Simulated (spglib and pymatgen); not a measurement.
KBaNbS$_{4}$ structure problem

KBaNbS$_{4}$: orthorhombic, a = 9.3342 Å, b = 7.0745 Å, c = 12.7692 Å, α = 90.00°, β = 90.00°, γ = 90.00°.

Give the spacings of the planes (100) and (313) and the angle between them.

d(100) = 9.334 Å, d(313) = 2.367 Å, angle between normals 40.5°; both lie in the zone [0 -3 1].

Compute d for (311) and (3 -2 2) and their interplanar angle.

d(311) = 2.780 Å, d(3 -2 2) = 2.194 Å, angle between normals 62.5°; both lie in the zone [4 -3 -9].

Compute d for (123) and (1 2 -1) and their interplanar angle.

d(123) = 2.612 Å, d(1 2 -1) = 3.202 Å, angle between normals 52.4°; both lie in the zone [-2 1 0].

Coordinates from mp-16780 of the Materials Project (computed, not measured). (spglib and pymatgen; tolerance 0.01 Å.)
